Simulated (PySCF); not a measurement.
Gas-phase reaction: 2 CH₂Cl₂ + 2 CH₃ ⇌ 4 CH₂Cl + H₂

Method: PySCF energies (xtb for GFN2) plus ideal-gas RRHO corrections (1 bar). † marks an energy on the PBE0/def2-TZVP geometry and frequencies; other levels use their own. 6-31G* has spherical d functions here. Open shells (unrestricted): CH₃ (multiplicity 2), CH₂Cl (multiplicity 2); the rest are closed-shell singlets. GFN2 has no spin-polarisation term. CH₂Cl: computed as isolated molecules; such fragments, hydroxides, amides, oligomers or adducts are transient or little studied in the gas. The harmonic model lacks anharmonicity and excited electronic states, which grow with temperature; levels with a mode under 35 cm⁻¹ are left out. Warning, point group unlike the PBE0 one: CH₂Cl (HF/6-31G*).

ΔH° and ΔS° at 298 K: GFN2-xTB 376 kJ, 203 J/K; HF/6-31G* 272 kJ, 186 J/K; PBE/def2-SVP 332 kJ, 192 J/K; PBE/def2-TZVP† 321 kJ, 187 J/K; PBE0/def2-QZVP† 329 kJ, 187 J/K.

Q: With the heat capacities included, give log10 K (1 bar) at 800, 1200, 1400, 2000, 2500 K from GFN2-xTB, HF/6-31G*, PBE/def2-SVP, PBE/def2-TZVP†, PBE0/def2-QZVP†.

A: 
| T (K) | GFN2-xTB | HF/6-31G* | PBE/def2-SVP | PBE/def2-TZVP† | PBE0/def2-QZVP† |
|---|---|---|---|---|---|
| 800 | -13.6 | -7.7 | -11.2 | -10.8 | -11.3 |
| 1200 | -5.2 | -1.6 | -3.8 | -3.6 | -3.9 |
| 1400 | -2.8 | 0.2 | -1.7 | -1.5 | -1.8 |
| 2000 | 1.5 | 3.3 | 2.1 | 2.1 | 1.9 |
| 2500 | 3.4 | 4.7 | 3.8 | 3.8 | 3.6 |
